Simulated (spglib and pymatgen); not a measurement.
```cif
data_Ga4Nd4Si4
_chemical_formula_sum 'Nd4 Ga4 Si4'
_space_group_name_H-M_alt 'I41md'
_space_group_IT_number 109
_space_group_name_Hall 'I 4bw -2'
_cell_length_a 4.21677
_cell_length_b 4.21677
_cell_length_c 14.23721
_cell_angle_alpha 90.000
_cell_angle_beta 90.000
_cell_angle_gamma 90.000
loop_
_atom_site_label
_atom_site_type_symbol
_atom_site_symmetry_multiplicity
_atom_site_Wyckoff_symbol
_atom_site_fract_x
_atom_site_fract_y
_atom_site_fract_z
_atom_site_occupancy
Nd1 Nd 4 a 0.00000 0.00000 0.12501 1
Ga1 Ga 4 a 0.00000 0.00000 0.54163 1
Si1 Si 4 a 0.00000 0.00000 0.70837 1
```

What layers does a cut along (001) meet, and what is the surface unit cell?

Surface mesh 4.217 Å × 4.217 Å, angle 90.0°, area 17.78 Å². The stacking repeats (up to a lateral shift) every 7.119 Å. Layers (atoms within 0.1 Å grouped), per mesh:

| layer | height (Å) | atoms | gap to next (Å) |
|---|---|---|---|
| 1 | 0.00 | Nd | 1.19 |
| 2 | 1.19 | Si | 1.19 |
| 3 | 2.37 | Ga | 1.19 |
| 4 | 3.56 | Nd | 1.19 |
| 5 | 4.75 | Si | 1.19 |
| 6 | 5.93 | Ga | 1.19 |

Coordinates from mp-1220152 of the Materials Project (computed, not measured). By spglib and pymatgen, symprec 0.01 Å.
